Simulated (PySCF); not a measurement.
trifluoroiodomethane cation (CF3I), SMILES FC(F)(F)I (connectivity only; charge and spin as stated), charge +1, multiplicity 2.

The structure is a stationary point at PBE0-D3(BJ)/def2-SVP. The geometry has at least one imaginary mode, so it is a saddle point at that level. The spin state was assumed, not searched. The def2 effective core potentials stand for the cores of I; spin–orbit coupling is left out.

All values below come from PBE0-D3(BJ)/def2-SVP run with PySCF.

Frequencies are harmonic and unscaled.

| mode | ν (cm⁻¹) | IR (km/mol) | moving atoms (share of kinetic energy) |
|---|---|---|---|
| 1 | 163i | 5.2 | F 89 % |
| 2 | 176 | 36.1 | F 49 %, I 35 %, C 16 % |
| 3 | 233 | 0.5 | F 91 % |
| 4 | 560 | 4.6 | F 91 %, C 9 % |
| 5 | 561 | 5.4 | F 91 %, C 9 % |
| 6 | 725 | 521.5 | C 57 %, F 43 % |
| 7 | 1005 | 489.8 | F 79 %, C 21 % |
| 8 | 1419 | 356.5 | C 71 %, F 29 % |
| 9 | 1466 | 319.1 | C 73 %, F 27 % |
